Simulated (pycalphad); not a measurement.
All values are pycalphad results on the COST 507 light-alloy database (1999) (1 atm), not direct measurements. These are 1990s assessments: newer ones move some temperatures and phases. Diffusion is slow at the low end, where real alloys seldom reach equilibrium.

Q: How does the equilibrium phase assembly of Li-44.95Al (at.%) change on cooling from 1327 °C to 77 °C?

A: 
| T (°C) | phases above | phases below |
|---|---|---|
| 698.4 | LIQUID | ALLI + LIQUID |
| 554.5 | ALLI + LIQUID | ALLI |
| 489.7 | ALLI | AL2LI3 + ALLI |
Changes were sought between steps of 50 K, so a narrower field can be missed.

Database names, with the compositions (at.%) that they take in these runs: ALLI: Li 51-55 Al 45-49; AL2LI3: Li 60 Al 40.
